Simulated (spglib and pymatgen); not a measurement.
## Bi2TeI in R-3m

```cif
data_Bi12I6Te6
_chemical_formula_sum 'Bi12 Te6 I6'
_space_group_name_H-M_alt 'R-3m :H'
_space_group_IT_number 166
_space_group_name_Hall '-R 3 2"'
_cell_length_a 4.43684
_cell_length_b 4.43684
_cell_length_c 57.39825
_cell_angle_alpha 90.000
_cell_angle_beta 90.000
_cell_angle_gamma 120.000
loop_
_atom_site_label
_atom_site_type_symbol
_atom_site_symmetry_multiplicity
_atom_site_Wyckoff_symbol
_atom_site_fract_x
_atom_site_fract_y
_atom_site_fract_z
_atom_site_occupancy
Bi1 Bi 6 c 0.00000 0.00000 0.44086 1
Bi2 Bi 6 c 0.00000 0.00000 0.31921 1
Te1 Te 6 c 0.00000 0.00000 0.19498 1
I1 I 6 c 0.00000 0.00000 0.07250 1
```

### Question
What layers does a cut along (001) meet, and what is the surface unit cell?

### Answer
Surface mesh 4.437 Å × 4.437 Å, angle 120.0°, area 17.05 Å². The stacking repeats (up to a lateral shift) every 19.133 Å. Layers (atoms within 0.1 Å grouped), per mesh:

| layer | height (Å) | atoms | gap to next (Å) |
|---|---|---|---|
| 1 | 0.00 | I | 2.01 |
| 2 | 2.01 | Bi | 1.77 |
| 3 | 3.78 | Te | 3.25 |
| 4 | 7.03 | Te | 1.77 |
| 5 | 8.80 | Bi | 2.01 |
| 6 | 10.81 | I | 3.35 |
| 7 | 14.16 | Bi | 1.62 |
| 8 | 15.78 | Bi | 3.35 |

Structure: Materials Project mp-23435, relaxed with DFT. By spglib and pymatgen, symprec 0.01 Å.
